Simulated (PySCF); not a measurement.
A structure optimised at PBE-D3(BJ)/def2-SVP, used in a PySCF frequency run:

```
C
C 1 1.3885
O 2 1.3087 1 122.76
H 3 1.0596 2 103.41 1 0.00
H 1 1.0972 2 121.17 3 180.00
H 2 1.1077 3 114.92 4 180.00
C 1 1.4324 5 121.52 2 180.00
O 7 1.2592 1 122.81 5 -180.00
H 7 1.1203 8 118.54 4 180.00
```
Charge 0, spin multiplicity 1.

Q: Write its SMILES, formula and point group.

A: O=C/C=C\O, C3H4O2, Cs

Q: What are its rotational constants (standard atomic weights)?

A: 9.6582, 5.4055, 3.4658 GHz
